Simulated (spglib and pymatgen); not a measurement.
```cif
data_Ge16O56Y16
_chemical_formula_sum 'Y16 Ge16 O56'
_space_group_name_H-M_alt 'Fd-3m :1'
_space_group_IT_number 227
_space_group_name_Hall 'F 4d 2 3 -1d'
_cell_length_a 9.92017
_cell_length_b 9.92017
_cell_length_c 9.92017
_cell_angle_alpha 90.000
_cell_angle_beta 90.000
_cell_angle_gamma 90.000
loop_
_atom_site_label
_atom_site_type_symbol
_atom_site_symmetry_multiplicity
_atom_site_Wyckoff_symbol
_atom_site_fract_x
_atom_site_fract_y
_atom_site_fract_z
_atom_site_occupancy
Y1 Y 16 d 0.62500 0.62500 0.62500 1
Ge1 Ge 16 c 0.12500 0.12500 0.12500 1
O1 O 48 f 0.00000 0.00000 0.20158 1
O2 O 8 b 0.50000 0.50000 0.50000 1
```

**Question.** Treat the ions as point charges Y +3, Ge +4, O -2: what are the Madelung potentials and the lattice sum per formula unit?

**Answer.** Ewald energy -452.09 eV per Y2Ge2O7 (-43620 kJ/mol). Potentials: Y (16d) -31.24 V, Ge (16c) -46.85 V, O (48f) 24.48 V, O (8b) 24.09 V (zero of potential: the cell average). This is the point-charge term alone, without repulsion, polarisation or covalency.

Coordinates from mp-769396 of the Materials Project (computed, not measured). By spglib and pymatgen, symprec 0.01 Å.
